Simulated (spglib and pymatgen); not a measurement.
Total pair distribution g(r) of the ideal crystal, all pairs weighted alike, broadened by a Gaussian of σ = 0.08 Å:

```
r (Å) | g(r)
      2.1 |  0.00
      2.2 |  0.01
      2.3 | ## 0.26
      2.4 | ############## 2.19
      2.5 | ############################## 4.70
      2.6 | ######################### 3.89
      2.7 | ############## 2.25
      2.8 | #### 0.62
      2.9 | #### 0.58
      3.0 | #### 0.60
      3.1 | #### 0.56
      3.2 | ##### 0.79
      3.3 | ######## 1.28
      3.4 | ######### 1.48
      3.5 | ###### 0.98
      3.6 | ## 0.34
      3.7 | ### 0.44
      3.8 | #### 0.56
      3.9 | ## 0.38
      4.0 | ## 0.29
      4.1 | ####### 1.05
      4.2 | ########## 1.52
      4.3 | ###### 0.96
      4.4 | #### 0.70
      4.5 | ###### 0.95
      4.6 | ########## 1.64
      4.7 | ############ 1.81
      4.8 | ####### 1.11
      4.9 | ##### 0.76
      5.0 | #### 0.60
      5.1 | #### 0.57
      5.2 | ###### 0.97
      5.3 | ########### 1.77
      5.4 | ########## 1.62
      5.5 | #### 0.64
      5.6 | #### 0.55
      5.7 | ###### 0.91
      5.8 | ######## 1.32
      5.9 | ######## 1.26
      6.0 | #### 0.61
```

Q: To which candidate does the pair distribution belong?
(A) V5Se4, I4/m (No. 87), a = b = 9.2750 Å, c = 3.3361 Å, α = β = γ = 90.00°
(B) V5Se8, C2/m (No. 12), a = 11.9327 Å, b = 7.0942 Å, c = 8.4480 Å, α = γ = 90.00°, β = 133.05°
(C) VN, P-6m2 (No. 187), a = b = 2.7339 Å, c = 2.6414 Å, α = β = 90.00°, γ = 120.00°
(D) VGe2, P6₂22 (No. 180), a = b = 4.7742 Å, c = 6.5840 Å, α = β = 90.00°, γ = 120.00°

A: A, V5Se4, I4/m (No. 87), a = b = 9.2750 Å, c = 3.3361 Å, α = β = γ = 90.00°

Other candidates: VN, DFT-relaxed, Materials Project mp-1018027; V5Se8, DFT-relaxed, Materials Project mp-1207893; VGe2, DFT-relaxed, Materials Project mp-1084800.

The structure is the DFT-relaxed one (GGA, GGA+U or r2SCAN) of Materials Project entry mp-1087497. (spglib and pymatgen; tolerance 0.01 Å.)
